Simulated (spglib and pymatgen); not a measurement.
This cell was written in a non-standard basis with a shifted origin.

```xyz
32
Lattice="-2.3197 -11.0269 0.0000 12.6673 11.0930 11.4821 2.4531 11.0930 11.4821" Properties=species:S:1:pos:R:3 pbc="T T T"
Cs    12.9284    13.3303    18.7081
Cs     2.4973     7.4500     9.7521
Cs     7.9494     6.0603    11.2275
Cs    11.0583    11.7617    13.0359
Cs     1.9143    -2.0743     3.9421
Cs     5.0231     3.6271     5.7506
Cu     4.2463    -2.0103     9.1320
Cu     6.4066     0.6707     7.8460
Hf     4.5301     0.6922    10.0472
Hf     8.5758     9.0612    18.4130
Hf    10.0857     6.6438    15.8709
Hf     3.0202     3.1096    12.5893
Te     3.3578     5.8336    13.4206
Te     1.8069     5.8330     6.2328
Te    11.3883    17.2251    18.7173
Te     7.1986    11.8925    12.9693
Te     3.8525    -0.0204     7.3282
Te     6.7505     2.5651     9.5638
Te     9.7482     3.9198    15.0396
Te     1.6984     0.9154    10.8980
Te     8.2270     8.8878    15.4908
Te     5.8067     3.5236    13.4481
Te     9.9214    11.3853    17.0064
Te     0.9514     3.8543    10.7453
Te     4.0373     3.5552     9.7429
Te     5.5043     9.3950    11.4537
Te     1.6849     2.1136     3.5437
Te     7.2993     6.2298    15.0120
Te    11.4076     8.8380    17.5622
Te     6.8004    -1.3192     9.6499
Te    11.2876     7.5737    13.4344
Te     6.2221     7.1223     7.4143
```

**Question.** Reduce this cell to its standard setting and name the space group.

**Answer.** Triclinic, point group -1, Pearson symbol aP32; the primitive cell holds 32 atoms. Sites, in one of the equivalent choices of origin:

Space group P-1 (No. 2); a = 10.214 Å, b = 11.268 Å, c = 11.483 Å, α = 89.54°, β = 89.33°, γ = 78.12°

```json
[
 {"atom": "Cs", "site": "2i", "symmetry": "1", "x": "0.1154", "y": "0.1089", "z": "0.7385"},
 {"atom": "Cs", "site": "2i", "symmetry": "1", "x": "0.5545", "y": "0.2357", "z": "0.6100"},
 {"atom": "Cs", "site": "2i", "symmetry": "1", "x": "0.6995", "y": "0.3750", "z": "0.1040"},
 {"atom": "Hf", "site": "2i", "symmetry": "1", "x": "0.1076", "y": "0.3773", "z": "0.3643"},
 {"atom": "Hf", "site": "2i", "symmetry": "1", "x": "0.3078", "y": "0.1594", "z": "0.1429"},
 {"atom": "Cu", "site": "2i", "symmetry": "1", "x": "0.0788", "y": "0.6219", "z": "0.4440"},
 {"atom": "Te", "site": "2i", "symmetry": "1", "x": "0.1565", "y": "0.4405", "z": "0.6011"},
 {"atom": "Te", "site": "2i", "symmetry": "1", "x": "0.0717", "y": "0.7928", "z": "0.5936"},
 {"atom": "Te", "site": "2i", "symmetry": "1", "x": "0.1929", "y": "0.5888", "z": "0.2418"},
 {"atom": "Te", "site": "2i", "symmetry": "1", "x": "0.2145", "y": "0.1175", "z": "0.3908"},
 {"atom": "Te", "site": "2i", "symmetry": "1", "x": "0.0800", "y": "0.3631", "z": "0.1098"},
 {"atom": "Te", "site": "2i", "symmetry": "1", "x": "0.3903", "y": "0.3575", "z": "0.2902"},
 {"atom": "Te", "site": "2i", "symmetry": "1", "x": "0.0444", "y": "0.1223", "z": "0.0681"},
 {"atom": "Te", "site": "2i", "symmetry": "1", "x": "0.5238", "y": "0.0909", "z": "0.3035"},
 {"atom": "Te", "site": "2i", "symmetry": "1", "x": "0.3317", "y": "0.9128", "z": "0.0705"},
 {"atom": "Te", "site": "2i", "symmetry": "1", "x": "0.5912", "y": "0.7550", "z": "0.0693"}
]
```

The structure is the DFT-relaxed one (GGA, GGA+U or r2SCAN) of Materials Project entry mp-1203208. By spglib and pymatgen, symprec 0.01 Å.
